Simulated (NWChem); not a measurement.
Isomers of C2H5ClF2Si, each optimised at PBE0/def2-SVP with NWChem, gas phase unless a solvent is named. Flexible species stand in one conformer each, which need not be the lowest.  Relative energies count from the lowest isomer at each level and are electronic, without zero-point energy, on those geometries. Shieldings are non-relativistic GIAO values without spin-orbit effects.

A: FC(F)C[SiH2]Cl
B: FC(F)[Si@H](Cl)C
C: CC(F)(F)[SiH2]Cl
D: F[SiH2][C@@H](F)CCl

```
quantity                                                      A     B      C     D
---------------------------------------------------------  ----  ----  -----  ----
relative energy, PBE0/def2-SVP (kcal/mol)                   0.0   3.8    6.6  12.1
dipole (D), PBE0/def2-SVP                                  1.81  3.15   1.47  1.77
orbital gap (eV), PBE0/def2-SVP                            9.29  8.87   8.68  8.92
29Si shift against tetramethylsilane, PBE0/pcSseg-1 (ppm)  -7.0   8.1  -16.3   2.2
```
